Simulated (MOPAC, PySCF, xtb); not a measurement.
Pair of molecules: H2O (SMILES O) (first 3 atoms) with C3H8O (SMILES CC(C)O); geometry from B3LYP-D3(BJ)/def2-TZVP, rigid monomers moved along the line of their centres of mass till H3···O7 is 1.72 Å.
(charge 0, multiplicity 1):
```xyz
15

O     -0.50999    -0.24999     0.81977
H     -0.89635     0.48937     0.34104
H     -0.84043    -0.16947     1.73175
C      0.99461    -1.19391     3.73650
C      0.08642    -0.02156     4.07482
C      0.65704     1.31145     3.63080
O     -1.19262    -0.15813     3.41664
H      1.95698    -1.09060     4.24163
H      1.16691    -1.24083     2.66006
H      0.55153    -2.13987     4.05865
H     -0.09062     0.00494     5.15681
H     -0.03497     2.12059     3.86602
H      0.83627     1.30413     2.55440
H      1.60257     1.50528     4.13895
H     -1.58122    -1.00292     3.67055
```

Monomers are frozen at their geometry in the pair; levels with a basis set take the counterpoise correction. Rows marked so take none.

Rows in 3-21G, 6-31G* carry no dispersion term and start afresh at each structure (6-31G* with six Cartesian d functions). The state reached by AM1 isn't checked.

The values were computed with MOPAC for AM1 (differences of heats of formation); PySCF for 3-21G rows, 6-31G* rows; xtb for the GFN methods. Values without a source in brackets are computed.

**Question.** One of these levels gives -2.43 kcal/mol for the interaction energy. Which one is it?
A) GFN-FF
B) HF/3-21G (no counterpoise)
C) AM1
D) HF/6-31G*

**Answer.** D, HF/6-31G*. The others give -5.77 (GFN-FF), 0.44 (AM1), -12.63 (HF/3-21G (no counterpoise))
